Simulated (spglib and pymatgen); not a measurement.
```cif
data_CoDy2Ga8
_chemical_formula_sum 'Dy2 Ga8 Co1'
_space_group_name_H-M_alt 'P4/mmm'
_space_group_IT_number 123
_space_group_name_Hall '-P 4 2'
_cell_length_a 4.18960
_cell_length_b 4.18960
_cell_length_c 11.02860
_cell_angle_alpha 90.000
_cell_angle_beta 90.000
_cell_angle_gamma 90.000
loop_
_atom_site_label
_atom_site_type_symbol
_atom_site_symmetry_multiplicity
_atom_site_Wyckoff_symbol
_atom_site_fract_x
_atom_site_fract_y
_atom_site_fract_z
_atom_site_occupancy
Dy1 Dy 2 g 0.00000 0.00000 0.30536 1
Ga1 Ga 4 i 0.00000 0.50000 0.11511 1
Ga2 Ga 2 e 0.00000 0.50000 0.50000 1
Ga3 Ga 2 h 0.50000 0.50000 0.30446 1
Co1 Co 1 a 0.00000 0.00000 0.00000 1
```

Q: Compute the powder pattern for Cu Kα1 radiation (λ = 1.54056 Å).

A: Simulated powder pattern, Cu Kα1, λ = 1.54056 Å (kinematic, ideal powder, no thermal factors, no anomalous dispersion; the 30 strongest lines at most, above 1 %, up to 2θ = 90°):

| 2θ (°) | I/Imax (%) | hkl |
|---|---|---|
| 16.06 | 4.5 | (002) |
| 21.19 | 22 | (100) |
| 24.19 | 3.3 | (003) |
| 26.70 | 2.2 | (102) |
| 31.24 | 8.7 | (111) |
| 32.37 | 13 | (103) |
| 34.33 | 54 | (112) |
| 39.01 | 100 | (113) |
| 40.88 | 24 | (005) |
| 43.15 | 58 | (200) |
| 44.87 | 9.0 | (114) |
| 48.55 | 5.1 | (210) |
| 49.55 | 2.2 | (006) |
| 50.08 | 2.0 | (203) |
| 54.96 | 5.7 | (213) |
| 59.10 | 3.0 | (116) |
| 60.94 | 29 | (205) |
| 62.67 | 19 | (220) |
| 67.25 | 5.6 | (117) |
| 67.77 | 3.4 | (206) |
| 71.69 | 1.6 | (311) |
| 73.45 | 12 | (312) |
| 75.43 | 2.4 | (207) |
| 76.09 | 14 | (118) |
| 76.34 | 26 | (313) |
| 77.57 | 14 | (225) |
| 80.34 | 3.0 | (314) |
| 83.80 | 1.9 | (226) |
| 88.09 | 1.6 | (323) |
| 88.60 | 2.6 | (0 0 10) |

The structure is the DFT-relaxed one (GGA, GGA+U or r2SCAN) of Materials Project entry mp-1102381. (spglib and pymatgen; tolerance 0.01 Å.)
